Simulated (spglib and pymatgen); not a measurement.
# ZrBr: a form to analyse

```yaml
crystal:
  lattice:
    - [1.76721, 1.02030, 9.61867]
    - [-1.76721, 1.02030, 9.61867]
    - [0.00000, -2.04060, 9.61867]
  atoms:
    - { symbol: Zr, position: [0.20711, 0.20711, 0.20711] }
    - { symbol: Zr, position: [0.79289, 0.79289, 0.79289] }
    - { symbol: Br, position: [0.39423, 0.39423, 0.39423] }
    - { symbol: Br, position: [0.60577, 0.60577, 0.60577] }
```

Question: Give the reciprocal lattice vectors (with 2π) and the volume of the Brillouin zone.

Answer: rows in 1/Å:
```
 1.7777   1.0264   0.2177
-1.7777   1.0264   0.2177
 0.0000  -2.0527   0.2177
```

Zone volume 2.384 Å⁻³.

Question: How many irreducible k-points remain of a Γ-centred 7×7×7 mesh, with time reversal?

Answer: 44 of 343.

Coordinates from mp-504594 of the Materials Project (computed, not measured). By spglib and pymatgen, symprec 0.01 Å.
